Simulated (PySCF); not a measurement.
Gas-phase reaction: GeCl₂ + H₂ ⇌ GeH₂Cl₂

Computed with PySCF (xtb for GFN2) and rigid-rotor harmonic-oscillator thermochemistry at 1 bar. † marks an energy on the PBE0/def2-TZVP geometry and frequencies; other levels use their own. CCSD(T) freezes the core. 6-31G* has spherical d functions here. All species are closed-shell singlets. B3LYP is the form with VWN-RPA correlation. Ge: all electrons, no relativistic terms. CCSD(T) isn't extrapolated to the basis-set limit.

```
level               ΔH°(298 K), kJ
------------------  --------------
B3LYP/6-31G*                     …
CCSD(T)/def2-SVP†                …
GFN2-xTB                        32
HF/6-31G*                      -72
HF/def2-TZVP†                    …
PBE/def2-TZVP†                 -31
PBE0/def2-SVP†                 -65
PBE0/def2-TZVP                 -56
LDA/def2-TZVP†                 -67
ωB97M-V/def2-TZVP†               …
ωB97X-V/def2-TZVP†             -67
```

Task: Some entries are withheld; supply them.

Result: 
- B3LYP/6-31G*, ΔH°(298 K), kJ: -21
- CCSD(T)/def2-SVP†, ΔH°(298 K), kJ: -70
- HF/def2-TZVP†, ΔH°(298 K), kJ: -72
- ωB97M-V/def2-TZVP†, ΔH°(298 K), kJ: -48
